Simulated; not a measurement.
# N on Cu(100): change of the work function, part 2 of 3

How does N on the hollow site change the work function of Cu(100) as the layer fills?

Plane-wave DFT, PBE, built-in PAW.

So far, work function, upper face (eV): step 2 (the clean slab) 4.57.

### Step 3. The covered slab, k-mesh 6×6×1, coverage 0.25 ML

System of this step: Cu16N (N/Cu(100)). The cell holds 17 atoms: 16 Cu and 1 N. Cell: a = 5.105 Å, b = 5.105 Å, c = 24.473 Å, α = 90.0°, β = 90.0°, γ = 90.0°. Vacuum lies along c.

The clean slab as it ended is repeated in the plane and the adsorbate is set on one face; the cell's size fixes the coverage, and the k-mesh shrinks with it to keep the sampling density about even. Adsorbate and upper layers relax, since the dipole depends on the height.

input.yaml

```yaml
crystal:
  lattice:
    - [5.1053109602, 0.0, 0.0]
    - [0.0, 5.1053109602, 0.0]
    - [0.0, 0.0, 24.4733546572]
  atoms:
    - { symbol: Cu, position: [0.25, 0.25, 0.3677468874] }
    - { symbol: Cu, position: [0.0, 0.0, 0.4415005688] }
    - { symbol: Cu, position: [0.25, 0.25, 0.5165344156] }
    - { symbol: Cu, position: [0.0, 0.0, 0.5891292678] }
    - { symbol: Cu, position: [0.25, 0.75, 0.3677468874] }
    - { symbol: Cu, position: [0.0, 0.5, 0.4415005688] }
    - { symbol: Cu, position: [0.25, 0.75, 0.5165344156] }
    - { symbol: Cu, position: [0.0, 0.5, 0.5891292678] }
    - { symbol: Cu, position: [0.75, 0.25, 0.3677468874] }
    - { symbol: Cu, position: [0.5, 0.0, 0.4415005688] }
    - { symbol: Cu, position: [0.75, 0.25, 0.5165344156] }
    - { symbol: Cu, position: [0.5, 0.0, 0.5891292678] }
    - { symbol: Cu, position: [0.75, 0.75, 0.3677468874] }
    - { symbol: Cu, position: [0.5, 0.5, 0.4415005688] }
    - { symbol: Cu, position: [0.75, 0.75, 0.5165344156] }
    - { symbol: Cu, position: [0.5, 0.5, 0.5891292678] }
    - { symbol: "N", position: [0.25, 0.25, 0.6322531126] }
kpoints:
  mp_grid: { grid: [6, 6, 1] }
hamiltonian:
  xc: pbe
scf:
  occupations: { method: fermi_dirac, width: 0.1 }
  convergence: { dr2_threshold: 1.0e-08 }
efield:
  axis: 3
  dipole_correction: true
  ramp_position: 0.97
  ramp_width: 0.06
relax:
  f_tol: 0.02
  max_steps: 60
  constraints: [{ sites: [0, 1, 4, 5, 8, 9, 12, 13] }]
output:
  dos: { projected: true, e_range: [-8, 4] }
  write_potential: true
  write_density: true
  volumetric_format: npy
  elf: true
```

On the command line:

```console
> dft run input.yaml --threads 4 --pin off --max-ram 6144MiB --backend cpu --events-out ev --progress --plain --runs-dir out
```

Numbers of over 12 decimals in the logs are rounded to 6 here.

Output:

```text
[...]
Crystal: 17 atoms, lattice volume = 637.878 Å³
Basis set: ecut = 420 eV, 12441 PW (Γ), exchange–correlation on 72×72×360 points (8 copies of the dense FFT grid, shifted against one another)
Bands: 186, of which v1, the nominal top of the filled ones, is band 155 counted from 1 (154 counted from 0)
Symmetry: 8 space group operations
[...]
k-points: 10 of 36
[...]
SCF iter   1: F=—  HF=-106380.834064 eV  |F-HF|=—  |Δ(HF+E_count)|=         —  Δρ=2.16e-3  dr2=5.49e-2  ethr=1.77e-3  p=-0.173 e·Å  D=-4.91e-2 V/Å  ΔV_dip=1.20 eV  dr2_dipole=1.02e-2  V_vac-E_F(+/−)=5.62/4.42 eV  ⟨swp⟩=8.7  Hψ=8482  notcnv=0  defer=119
[...]
SCF iter  11: F=-106380.843218 eV  HF=-106380.843218 eV  |F-HF|=9.27e-8  |Δ(HF+E_count)|=   1.25e-7  Δρ=1.09e-6  dr2=5.57e-9  ethr=3.24e-12  p=-0.173 e·Å  D=-4.89e-2 V/Å  ΔV_dip=1.20 eV  dr2_dipole=1.64e-10  V_vac-E_F(+/−)=5.66/4.46 eV  ⟨swp⟩=19.4  Hψ=15726  notcnv=0
SCF 1 converged in 11 iterations: F = -106380.843218 eV  dr2 = 5.57e-9
[...]
relax step   1: F+E_penalty+E_count = -106380.84321761 eV  Δ(F+E_penalty+E_count) = +0.000e0 eV  max|allowed force component| = 2.663e0 eV/Å  Δτ_max = 0.0000 Å  (11 SCF iters, accepted)
[...]
SCF iter  11: F=-106381.190859 eV  HF=-106381.190859 eV  |F-HF|=7.89e-8  |Δ(HF+E_count)|=   9.13e-8  Δρ=8.21e-7  dr2=2.35e-9  ethr=3.24e-12  p=-0.141 e·Å  D=-4.01e-2 V/Å  ΔV_dip=0.98 eV  dr2_dipole=6.28e-12  V_vac-E_F(+/−)=5.44/4.46 eV  ⟨swp⟩=13.6  Hψ=14489  notcnv=0
SCF 2 converged in 11 iterations: F = -106381.190859 eV  dr2 = 2.35e-9
relax step   2: F+E_penalty+E_count = -106381.19085881 eV  Δ(F+E_penalty+E_count) = -3.476e-1 eV  max|allowed force component| = 1.855e0 eV/Å  Δτ_max = 0.1384 Å  (11 SCF iters, accepted)
SCF iter   1: F=—  HF=-106381.573575 eV  |F-HF|=—  |Δ(HF+E_count)|=         —  Δρ=7.93e-3  dr2=3.26e-1  ethr=9.92e-4  p=-0.141 e·Å  D=-4.01e-2 V/Å  ΔV_dip=0.98 eV  dr2_dipole=1.67e-2  V_vac-E_F(+/−)=5.44/4.45 eV  ⟨swp⟩=4.6  Hψ=4076  notcnv=0  defer=169
[...]
SCF iter  12: F=-106381.487963 eV  HF=-106381.487963 eV  |F-HF|=7.60e-8  |Δ(HF+E_count)|=   1.30e-8  Δρ=5.15e-7  dr2=1.42e-9  ethr=3.24e-12  p=-0.094 e·Å  D=-2.66e-2 V/Å  ΔV_dip=0.65 eV  dr2_dipole=8.21e-11  V_vac-E_F(+/−)=5.12/4.47 eV  ⟨swp⟩=13.6  Hψ=14229  notcnv=0
SCF 3 converged in 12 iterations: F = -106381.487963 eV  dr2 = 1.42e-9
relax step   3: F+E_penalty+E_count = -106381.48796335 eV  Δ(F+E_penalty+E_count) = -2.971e-1 eV  max|allowed force component| = 3.779e-1 eV/Å  Δτ_max = 0.1985 Å  (12 SCF iters, accepted)
[...]
relax step   4: F+E_penalty+E_count = -106381.51843663 eV  Δ(F+E_penalty+E_count) = -3.047e-2 eV  max|allowed force component| = 1.983e-1 eV/Å  Δτ_max = 0.0660 Å  (11 SCF iters, accepted)
[...]
relax step   5: F+E_penalty+E_count = -106381.53066558 eV  Δ(F+E_penalty+E_count) = -1.223e-2 eV  max|allowed force component| = 6.400e-2 eV/Å  Δτ_max = 0.0706 Å  (11 SCF iters, accepted)
SCF iter   1: F=—  HF=-106381.534585 eV  |F-HF|=—  |Δ(HF+E_count)|=         —  Δρ=1.27e-3  dr2=6.92e-3  ethr=2.44e-5  p=-0.073 e·Å  D=-2.07e-2 V/Å  ΔV_dip=0.51 eV  dr2_dipole=2.79e-4  V_vac-E_F(+/−)=4.98/4.47 eV  ⟨swp⟩=3.0  Hψ=3638  notcnv=0  defer=177
[...]
SCF iter  10: F=-106381.532466 eV  HF=-106381.532466 eV  |F-HF|=3.89e-8  |Δ(HF+E_count)|=   5.70e-8  Δρ=7.38e-7  dr2=2.24e-9  ethr=3.24e-12  p=-0.068 e·Å  D=-1.93e-2 V/Å  ΔV_dip=0.47 eV  dr2_dipole=5.95e-11  V_vac-E_F(+/−)=4.95/4.48 eV  ⟨swp⟩=12.5  Hψ=14171  notcnv=0
SCF 6 converged in 10 iterations: F = -106381.532466 eV  dr2 = 2.24e-9
relax step   6: F+E_penalty+E_count = -106381.53246608 eV  Δ(F+E_penalty+E_count) = -1.800e-3 eV  max|allowed force component| = 7.976e-3 eV/Å  Δτ_max = 0.0386 Å  (10 SCF iters, accepted)
NSCF: frozen V_eff on 10 k-points
[...]
SCF converged after 10 iterations
Free energy (F): -106381.532466 eV
[...]
Internal energy: -106381.368226 eV  (E = F + TS)
E sigma→0 (E₀):  -106381.450346 eV
Entropy (-TS):   -0.164240 eV (-9.661 meV/atom)
Fermi energy:    1.837977 eV
Dipole field:    D = -0.019259 V/Å  (p = -0.067891 e·Å, saw-weighted, corrected)
Work function:   Φ+ = 4.9468 eV   Φ− = 4.4755 eV
[...]
--- Forces (eV/Å), atoms counted from 1 ---
  atom   1  Cu    -0.00000000     0.00000000     0.11565628
  atom   2  Cu    -0.03189739    -0.03189739    -0.11377294
  atom   3  Cu     0.00000000     0.00000000    -0.00797602
  atom   4  Cu     0.00628637     0.00628637    -0.00062707
  atom   5  Cu    -0.00000000     0.00000000     0.11213502
  atom   6  Cu    -0.03189739     0.03189739    -0.11377294
  atom   7  Cu     0.00000000     0.00000000    -0.00067311
  atom   8  Cu     0.00628637    -0.00628637    -0.00062707
  atom   9  Cu     0.00000000     0.00000000     0.11213502
  atom  10  Cu     0.03189739    -0.03189739    -0.11377294
  atom  11  Cu    -0.00000000     0.00000000    -0.00067311
  atom  12  Cu    -0.00628637     0.00628637    -0.00062707
  atom  13  Cu     0.00000000     0.00000000     0.12407433
  atom  14  Cu     0.03189739     0.03189739    -0.11377294
  atom  15  Cu     0.00000000     0.00000000    -0.00008163
  atom  16  Cu    -0.00628637    -0.00628637    -0.00062707
  atom  17  N     -0.00000000     0.00000000     0.00300310
  max |Σ_I F_I| component: 1.91e-7 eV/Å
--- Band table (eV; the first three rows and the last of 10) ---
  k-point 0: bands = [... 151 lower, 1.4950, 1.5576, 1.5576, 1.6037, 1.7346, 1.8147, 1.8147, 2.0292, ... 27 higher]
  k-point 1: bands = [... 151 lower, 1.0803, 1.2112, 1.7519, 1.8010, 2.0884, 2.2131, 2.2826, 3.0881, ... 27 higher]
  k-point 2: bands = [... 151 lower, 1.2139, 1.2413, 2.0445, 2.1829, 2.2087, 2.7431, 2.8499, 3.4646, ... 27 higher]
  k-point 9: bands = [... 151 lower, 0.6186, 0.9811, 1.5713, 1.5713, 1.9673, 2.0184, 3.4353, 3.4353, ... 27 higher]
--- Relaxed structure (6 steps of the walk, 6 accepted, 0 SCFs on fresh bases) ---
  F+E_penalty+E_count = -106381.53246608 eV   max|allowed force component| = 7.976e-3 eV/Å
  atoms:
    - { symbol: Cu, position: [0.25, 0.25, 0.367747] }
    - { symbol: Cu, position: [0.0, 0.0, 0.441501] }
    - { symbol: Cu, position: [0.25, 0.25, 0.515707] }
    - { symbol: Cu, position: [-0.00567922, -0.00567922, 0.592105] }
    - { symbol: Cu, position: [0.25, 0.750000, 0.367747] }
    - { symbol: Cu, position: [0.0, 0.5, 0.441501] }
    - { symbol: Cu, position: [0.25, 0.750000, 0.515713] }
    - { symbol: Cu, position: [-0.00567922, 0.505679, 0.592105] }
    - { symbol: Cu, position: [0.750000, 0.25, 0.367747] }
    - { symbol: Cu, position: [0.5, 0.0, 0.441501] }
    - { symbol: Cu, position: [0.750000, 0.25, 0.515713] }
    - { symbol: Cu, position: [0.505679, -0.00567922, 0.592105] }
    - { symbol: Cu, position: [0.750000, 0.750000, 0.367747] }
    - { symbol: Cu, position: [0.5, 0.5, 0.441501] }
    - { symbol: Cu, position: [0.750000, 0.750000, 0.518553] }
    - { symbol: Cu, position: [0.505679, 0.505679, 0.592105] }
    - { symbol: N, position: [0.25, 0.25, 0.611326] }
```

The job ended after 7.7 min (4 threads of AMD EPYC (Zen 3), shared host; peak memory 3.1 GiB).

This run has no spin polarisation although its electron count is odd.

Step by step:

```csv
step,energy less that of the first step (eV),largest force component (eV/Å)
1,0.0000,2.6629
2,-0.3476,1.8546
3,-0.6447,0.3779
4,-0.6752,0.1983
5,-0.6874,0.0640
6,-0.6892,0.0080
```

Forces are held to the 8 operations that the run works with; a distortion that breaks them can't arise in this run.

The atoms that moved most (Å):

```csv
atom,dx,dy,dz,length
N17,0.000,0.000,-0.512,0.512
Cu4,-0.029,-0.029,0.073,0.084
Cu12,0.029,-0.029,0.073,0.084
Cu8,-0.029,0.029,0.073,0.084
Cu16,0.029,0.029,0.073,0.084
Cu15,0.000,0.000,0.049,0.049
Cu3,0.000,0.000,-0.020,0.020
Cu11,0.000,0.000,-0.020,0.020
```

The relaxed structure:

```xyz
17
Lattice="5.1053 0.0000 0.0000 0.0000 5.1053 0.0000 0.0000 0.0000 24.4734" Properties=species:S:1:pos:R:3
Cu    1.2763    1.2763    9.0000
Cu    0.0000    0.0000   10.8050
Cu    1.2763    1.2763   12.6211
Cu   -0.0290   -0.0290   14.4908
Cu    1.2763    3.8290    9.0000
Cu    0.0000    2.5527   10.8050
Cu    1.2763    3.8290   12.6212
Cu   -0.0290    2.5816   14.4908
Cu    3.8290    1.2763    9.0000
Cu    2.5527    0.0000   10.8050
Cu    3.8290    1.2763   12.6212
Cu    2.5816   -0.0290   14.4908
Cu    3.8290    3.8290    9.0000
Cu    2.5527    2.5527   10.8050
Cu    3.8290    3.8290   12.6907
Cu    2.5816    2.5816   14.4908
N     1.2763    1.2763   14.9612
```

Numbers from this step:

```
energy at zero smearing        : -106381.4503 eV
work function, upper face      : 4.947 eV
work function, lower face      : 4.475 eV
dipole along the normal        : -0.06789 e·Å
step between the vacuum levels : 0.4713 eV
```

Running mean over 1.805 Å of the planar mean; the ramp of the sawtooth is left out. Table of electron's electrostatic potential energy less the Fermi level by z:

z (Å), electron's electrostatic potential energy less the Fermi level (eV) and a bar from the least value:
```
      3.0       4.48 #############################
      3.5       4.48 #############################
      4.0       4.48 #############################
      4.5       4.47 #############################
      5.0       4.47 #############################
      5.5       4.47 #############################
      6.0       4.44 #############################
      6.5       4.35 #############################
      7.0       4.01 ############################
      7.5       2.65 #########################
      8.0      -1.47 #################
      8.5      -6.19 #######
      9.0      -8.31 ###
      9.5      -8.64 ##
     10.0      -8.73 ##
     10.5      -8.79 ##
     11.0      -8.73 ##
     11.5      -8.53 ##
     12.0      -8.53 ##
     12.5      -8.71 ##
     13.0      -8.59 ##
     13.5      -8.50 ###
     14.0      -9.19 #
     14.5      -9.74 
     15.0      -7.63 ####
     15.5      -2.46 ###############
     16.0       2.50 #########################
     16.5       4.41 #############################
     17.0       4.82 ##############################
     17.5       4.92 ##############################
     18.0       4.94 ##############################
     18.5       4.94 ##############################
     19.0       4.95 ##############################
     19.5       4.95 ##############################
     20.0       4.95 ##############################
     20.5       4.95 ##############################
     21.0       4.95 ##############################
```

The density of states has structure finer than the step of the table below, so its rows give means over 0.25 eV, whole bins alone (the curve runs from -8 to 1.98 eV). Peaks (eV: height): -2.800: 75.8, -2.710: 73.2, -2.320: 77.9, -2.260: 78.1, -1.890: 89.0, -1.740: 86.4, -1.530: 74.1.

The density of states by energy, zero at the Fermi level; means over each step:

energy (eV), density of states (states/eV a cell) and a bar:
```
    -7.75        1.4 
    -7.50        1.4 
    -7.25        1.0 
    -7.00        1.9 
    -6.75        5.1 ##
    -6.50        2.3 #
    -6.25        5.0 ##
    -6.00        6.9 ##
    -5.75        6.4 ##
    -5.50        5.6 ##
    -5.25        5.5 ##
    -5.00        8.7 ###
    -4.75       10.1 ####
    -4.50       16.8 ######
    -4.25       21.9 ########
    -4.00       38.0 ###############
    -3.75       35.8 ##############
    -3.50       31.0 ############
    -3.25       39.0 ###############
    -3.00       49.3 ####################
    -2.75       65.2 ##########################
    -2.50       52.4 #####################
    -2.25       66.7 ###########################
    -2.00       62.2 #########################
    -1.75       75.0 ##############################
    -1.50       49.7 ####################
    -1.25       13.4 #####
    -1.00        8.8 ###
    -0.75        8.7 ###
    -0.50        5.7 ##
    -0.25        6.2 ##
     0.00        5.0 ##
     0.25        5.4 ##
     0.50        7.0 ##
     0.75        6.1 ##
     1.00        3.9 #
     1.25        3.5 #
     1.50        6.3 ##
     1.75        3.7 #
```

Projected DOS per atom over height of the atomic layer and energy from the Fermi level. Layers: Cu4 Cu4 Cu4 Cu4 N from below.

Ten even steps from '0' (0.02 states/eV) to '9' (5.68 states/eV), each cell a mean:
```
00000
00000
00000
00001
00001
00001
10011
63310
96850
85580
55570
34440
24440
14420
02110
00001
00001
00003
00000
00000
00000
00000
```
Columns: height of the atomic layer (Å) from 9 to 15.0 (not evenly spaced); rows upwards: energy from the Fermi level (eV) from -7.96 to 1.95.

Electrostatic potential energy in the ca plane at fractional y = 0.250, with atoms of Cu and N within 0.2 Å of it. With pseudopotentials it is smooth inside the atoms' cores, unlike the true potential.

Ten even steps from '0' (-51 eV) to '9' (7 eV), each cell a mean:
```
99999888899999988889999999999999999999999999
99998633689999853368999999999999999999999999
99997200389999620038999999999999999999999999
99997100279999610038999999999999999999999999
99998411589999731158999999999999999999999999
99999766899999876689999999999999999999999999
99999988999899998899999999999999999999999999
99999888899999988889998999999999999999999999
99998633689999853368986589999999999999999999
99997200389999620038961049999999999999999999
99997100279999610028850039999999999999999999
99998411589999731158973269999999999999999999
99999766899999876689988899999999999999999999
99999988999899998899999999999999999999999999
```
Columns run along c (16.0 Å, from fractional 0.27 to 0.93 of the cell; values clipped at the 3rd and 97th percentile), rows up along a (5.1 Å). Atoms in or near the plane, at fractional coordinates: Cu at (0.37, 0.25), Cu at (0.52, 0.25), Cu at (0.37, 0.75), Cu at (0.52, 0.75), N at (0.61, 0.25).

Valence density in the ca plane at fractional y = 0.250, with atoms of Cu and N within 0.2 Å of it. It is the smooth field of the valence electrons, not physical close to the nuclei.

Ten steps, logarithmic in the rise over the least value, from '0' (0 e/Å³) to '9' (40 e/Å³), each cell a mean:
```
00000111100110111110000000000000000000000000
00001244210000134421000000000000000000000000
00001598510000269841000000000000000000000000
00002699510000279951000000000000000000000000
00001476310000147631000000000000000000000000
00000122110000112210000000000000000000000000
00000011100110011100011000000000000000000000
00000111100110111110111110000000000000000000
00001244210000134421123321000000000000000000
00001598510000269841124431000000000000000000
00002699510000279951134431000000000000000000
00001476310000147631123431000000000000000000
00000122110000112210112210000000000000000000
00000011100110011100011100000000000000000000
```
Columns run along c (16.0 Å, from fractional 0.27 to 0.93 of the cell), rows up along a (5.1 Å). Atoms in or near the plane, at fractional coordinates: Cu at (0.37, 0.25), Cu at (0.52, 0.25), Cu at (0.37, 0.75), Cu at (0.52, 0.75), N at (0.61, 0.25).

ELF in the ca plane at fractional y = 0.250, with atoms of Cu and N within 0.2 Å of it. It is the smooth field of the valence electrons, not physical close to the nuclei.

Values, 8 rows by 16 columns, each cell a mean:
```
0.07 0.18 0.20 0.23 0.24 0.21 0.19 0.21 0.18 0.09 0.01 0.00 0.00 0.00 0.00 0.00
0.07 0.17 0.54 0.20 0.23 0.31 0.42 0.21 0.18 0.07 0.01 0.00 0.00 0.00 0.00 0.00
0.07 0.16 0.39 0.20 0.23 0.26 0.32 0.21 0.18 0.07 0.01 0.00 0.00 0.00 0.00 0.00
0.07 0.20 0.20 0.25 0.23 0.24 0.20 0.21 0.20 0.11 0.02 0.00 0.00 0.00 0.00 0.00
0.07 0.17 0.19 0.23 0.24 0.21 0.18 0.29 0.60 0.36 0.04 0.00 0.00 0.00 0.00 0.00
0.07 0.16 0.54 0.20 0.24 0.31 0.42 0.44 0.58 0.61 0.08 0.00 0.00 0.00 0.00 0.00
0.07 0.16 0.39 0.20 0.24 0.26 0.32 0.42 0.68 0.57 0.07 0.00 0.00 0.00 0.00 0.00
0.07 0.19 0.20 0.25 0.23 0.24 0.19 0.24 0.43 0.25 0.03 0.00 0.00 0.00 0.00 0.00
```
Columns run along c (16.0 Å, from fractional 0.27 to 0.93 of the cell), rows up along a (5.1 Å). Atoms in or near the plane, at fractional coordinates: Cu at (0.37, 0.25), Cu at (0.52, 0.25), Cu at (0.37, 0.75), Cu at (0.52, 0.75), N at (0.61, 0.25).

The relaxation took 6 steps and lowered the energy by 0.69 eV; the largest force on the free atoms ends at 0.0080 eV/Å.

By hand: a sheet of dipoles makes a step −p/(ε₀A) in the electron's potential. With e/ε₀ = 180.95 V·Å, p = -0.06789 e·Å and A = 26.06 Å², that is −180.95 × (-0.06789) / 26.06 = +0.471 eV, and the two vacuum levels of the run differ by +0.471 eV.

The covered face has 4.95 eV, +0.38 eV against the clean one; the bare back face has moved by -0.11 eV, a measure of how thin the slab is.

(Part 2 of 3 ends here.)

[Logs are printed without paths, hosts, clocks, repeated set-up lines and the standing remarks that a program may print on its own settings, such as how far it seeks lower states.]

[Hosts, paths, dates, database ids (printed as entryN), source tags and the programs' standing remarks are cut or masked in the printed files.]

[Maps of the electrostatic potential energy from the program leave out the sawtooth potential of an applied field or a dipole correction, so their vacuum need not be flat; planar profiles and work functions include it.]

[The density of states shown here was stored with 400 of the rows of the run's finer table, so its peaks can read low, often by over a quarter, or be missed, and its means over a window can be off by a tenth or more.]
